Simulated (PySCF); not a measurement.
Gas-phase reaction: 2 GaH2Cl + C4H10 (n-butane) → 2 Ga(CH3)2Cl + H2

Computed with PySCF and rigid-rotor harmonic-oscillator thermochemistry at 1 bar. † marks an energy on the PBE0/def2-TZVP geometry and frequencies; other levels use their own. MP2 and CCSD(T) freeze the core. All species are closed-shell singlets. Ga: all electrons, no relativistic terms. GaH2Cl, Ga(CH3)2Cl: computed as isolated molecules; such fragments, hydroxides, amides, oligomers or adducts are transient or little studied in the gas. MP2 isn't extrapolated to the basis-set limit. CCSD(T) isn't extrapolated to the basis-set limit.

```csv
level,"ΔH°(298 K), kJ"
BLYP/def2-TZVP†,(withheld)
CCSD(T)/def2-SVP†,(withheld)
MP2/def2-TZVPP†,-131
PBE/def2-TZVP†,(withheld)
PBE0/def2-TZVP,-97
ωB97M-V/def2-TZVP†,-101
```

### Question
Complete the blanks.

### Answer

- BLYP/def2-TZVP†, ΔH°(298 K), kJ: -104
- CCSD(T)/def2-SVP†, ΔH°(298 K), kJ: -60
- PBE/def2-TZVP†, ΔH°(298 K), kJ: -106
